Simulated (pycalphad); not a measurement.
Computed with pycalphad from the COST 507 light-alloy database (1999), at 1 atm. These are 1990s assessments: newer ones move some temperatures and phases. Diffusion is slow at the low end, where real alloys seldom reach equilibrium.

Molar enthalpy of Ti-1.02Nb (at.%) in equilibrium (SER reference):

```tsv
T (°C)	H (kJ/mol)	phases
2577	112.12	LIQUID
2427	105.18	LIQUID
2277	98.25	LIQUID
2127	91.32	LIQUID
1977	84.39	LIQUID
1827	77.46	LIQUID
1752	74.00	LIQUID
1677	70.54	LIQUID
1602	53.44	BCC_A2
1527	50.72	BCC_A2
1377	45.53	BCC_A2
1227	40.62	BCC_A2
1077	35.94	BCC_A2
927	31.44	BCC_A2
777	22.54	HCP_A3
627	17.66	HCP_A3
477	12.98	HCP_A3
327	8.36	HCP_A3 + BCC_A2
```

Cooling from 1677 °C to 1602 °C, across the freezing range, releases 17.1 kJ/mol, or 354 J/g. The slope is 46 J/(mol K) in the liquid and 36 J/(mol K) just below the solidus, where it includes any heat of precipitation. Liquidus 1669 °C, solidus 1669 °C. Changes were sought between steps of 75 K, so a narrower field can be missed.

BCC_A2 is bcc; HCP_A3 is hcp.
